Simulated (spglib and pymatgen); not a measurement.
Cs3O: hexagonal, a = 8.9067 Å, b = 8.9067 Å, c = 7.4382 Å, α = 90.00°, β = 90.00°, γ = 120.00°.

Give the spacings of the planes (0 1 -1) and (0 -1 1) and the angle between them.

d(0 1 -1) = 5.354 Å, d(0 -1 1) = 5.354 Å, angle between normals 180.0°.

Give the spacings of the planes (122) and (-1 -1 2) and the angle between them.

d(122) = 2.294 Å, d(-1 -1 2) = 2.855 Å, angle between normals 91.3°; both lie in the zone [6 -4 1].

Give the spacings of the planes (1 -1 1) and (-1 3 1) and the angle between them.

d(1 -1 1) = 5.354 Å, d(-1 3 1) = 2.714 Å, angle between normals 103.1°; both lie in the zone [-2 -1 1].

Structure: Materials Project mp-510262, relaxed with DFT. By spglib and pymatgen, symprec 0.01 Å.
